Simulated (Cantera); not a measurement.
**Reactions in the system F-H-Li-N**

Cantera with NASA thermochemical tables; ideal gases at 1 bar, condensed phases pure. Values are per mole of reaction as written; species without (g) are pure solids or liquids, kept so even where they would boil at 1 bar.

3 LiF(g) + NH3(g) = 3 F(g) + Li3N + 3 H(g)

```csv
T (K),ΔH° (kJ),ΔS° (J/K),ΔG° (kJ),log10 K
300,1796.1,89.9,1769.1,-308.02
673,1826.3,155.0,1722.0,-133.65
723,1830.7,161.2,1714.1,-123.84
773,1835.1,167.2,1705.9,-115.27
823,1839.7,172.9,1697.4,-107.73
873,1844.4,178.4,1688.6,-101.03
923,1849.2,183.8,1679.5,-95.05
973,1854.1,188.9,1670.2,-89.66
```

2 Li(g) + 2 HF(g) = 2 LiF(g) + H2(g)

| T (K) | ΔH° (kJ) | ΔS° (J/K) | ΔG° (kJ) | log10 K |
|---|---|---|---|---|
| 300 | -455.1 | -93.9 | -426.9 | 74.33 |
| 673 | -456.2 | -96.8 | -391.1 | 30.35 |
| 723 | -456.2 | -96.8 | -386.2 | 27.90 |
| 773 | -456.1 | -96.7 | -381.4 | 25.77 |
| 823 | -456.1 | -96.6 | -376.5 | 23.90 |
| 873 | -456.0 | -96.5 | -371.7 | 22.24 |
| 923 | -455.9 | -96.4 | -366.9 | 20.76 |
| 973 | -455.8 | -96.3 | -362.1 | 19.44 |
